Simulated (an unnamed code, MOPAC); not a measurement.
Species: ZnNH2F (charge 0, singlet). SMILES: [NH2][Zn][F]

Atoms: Zn1, F2, N3, H4, H5. Bonds: Zn1-F2, Zn1-N3, N3-H4, N3-H5.

Bond lengths (Å) and angles (degrees) optimised at PM3 with MOPAC; PM6 with MOPAC; PM7 with MOPAC; MNDO with MOPAC; PBE/6-31G* with LANL2DZ past Ar with the unnamed code; B3LYP/LANL2DZ with the unnamed code, each started from the B3LYP-D3(BJ)/def2-TZVP structure (unnamed code) of the last column. A row stands for all coordinates that are equal there. 6-31G* holds six Cartesian d functions. No wavenumbers were computed at PM3, MNDO, PBE/6-31G* with LANL2DZ past Ar, B3LYP/LANL2DZ, so these may be saddle points.

| coordinate | PM3 | PM6 | PM7 | MNDO | PBE/6-31G* with LANL2DZ past Ar | B3LYP/LANL2DZ | B3LYP-D3(BJ)/def2-TZVP |
|---|---|---|---|---|---|---|---|
| Zn1-F2 | 1.750 | 1.706 | 1.626 | 1.689 | 1.779 | 1.796 | 1.755 |
| Zn1-N3 | 1.860 | 1.857 | 1.837 | 1.767 | 1.891 | 1.838 | 1.818 |
| N3-H4 | 1.000 | 1.022 | 0.999 | 0.992 | 1.028 | 1.015 | 1.013 |
| F2-Zn1-N3 | 164.8 | 169.8 | 177.0 | 180.0 | 170.6 | 180.0 | 175.0 |
| Zn1-N3-H4 | 112.8 | 112.0 | 110.5 | 124.7 | 112.4 | 123.9 | 114.6 |
| H4-N3-H5 | 110.1 | 106.2 | 107.6 | 110.5 | 105.4 | 112.3 | 107.6 |

Mean signed difference of all 4 bond lengths from B3LYP-D3(BJ)/def2-TZVP: PM3 0.003 Å, PM6 0.002 Å, PM7 -0.034 Å, MNDO -0.040 Å, PBE/6-31G* with LANL2DZ past Ar 0.032 Å, B3LYP/LANL2DZ 0.017 Å.
